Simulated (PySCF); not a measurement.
Gas-phase reaction: InCl₃.NH₃ + NH₃ → InHCl₂ + 2 NH₂ + HCl

Method: PySCF energies plus ideal-gas RRHO corrections (1 bar). † marks an energy on the PBE0/def2-TZVP geometry and frequencies; other levels use their own. Open shells (unrestricted): NH₂ (multiplicity 2); the rest are closed-shell singlets. In: scalar-relativistic def2 core potential, no spin-orbit coupling. Adducts (InCl₃.NH₃) have no counterpoise correction, and HF, PBE, BLYP, B3LYP and PBE0 lack dispersion. InCl₃.NH₃, InHCl₂: computed as isolated molecules; such fragments, hydroxides, amides, oligomers or adducts are transient or little studied in the gas.

LDA/def2-TZVP† gives ΔH°(298 K) = 762 kJ.

Question: What do BLYP/def2-TZVP†, PBE0/def2-TZVP, HF/def2-TZVP† give?

Answer: BLYP/def2-TZVP†: 596 kJ; PBE0/def2-TZVP: 639 kJ; HF/def2-TZVP†: 487 kJ. For scale, ΔH°(298 K) is 762 kJ at this level, 663 kJ at ωB97M-V/def2-TZVP†, and runs from 487 to 762 kJ over the 16 levels computed.
